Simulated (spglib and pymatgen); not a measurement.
Space group R-3m, hexagonal axes (No. 166); a = b = 7.556 Å, c = 17.983 Å, α = β = 90.00°, γ = 120.00°

```tsv
atom	site	symmetry	x	y	z
Mn	3a	-3m	0.0000	0.0000	0.0000
Mn	3b	-3m	0.0000	0.0000	0.5000
Sb	9d	.2/m	0.5000	0.5000	0.5000
Bi	9e	.2/m	0.0000	0.5000	0.0000
O	6c	3m	0.0000	0.0000	0.3859
O	18h	.m	0.1337	0.2674	0.1852
O	18h	.m	0.2953	0.1476	0.0575
```

Problem. List the spots of the zero-order Laue zone for the beam along [210].

Solution. one of each Friedel pair, out to 0.67 1/Å (kinematic intensities, thin crystal, no double diffraction; above 0.5 % of the strongest):

| hkl | g (1/Å) | d (Å) | I (%) |
|---|---|---|---|
| 1 -2 0 | 0.265 | 3.778 | 3.0 |
| 006 | 0.334 | 2.997 | 100 |
| 1 -2 6 | 0.426 | 2.348 | 1.7 |
| 1 -2 -6 | 0.426 | 2.348 | 1.7 |
| 009 | 0.500 | 1.998 | 2.5 |
| 2 -4 0 | 0.529 | 1.889 | 81 |
| 2 -4 3 | 0.555 | 1.802 | 0.7 |
| 2 -4 -3 | 0.555 | 1.802 | 0.7 |
| 2 -4 6 | 0.626 | 1.598 | 32 |
| 2 -4 -6 | 0.626 | 1.598 | 32 |
| 0 0 12 | 0.667 | 1.499 | 25 |

The structure is the DFT-relaxed one (GGA, GGA+U or r2SCAN) of Materials Project entry mp-1221942. (spglib and pymatgen; tolerance 0.01 Å.)
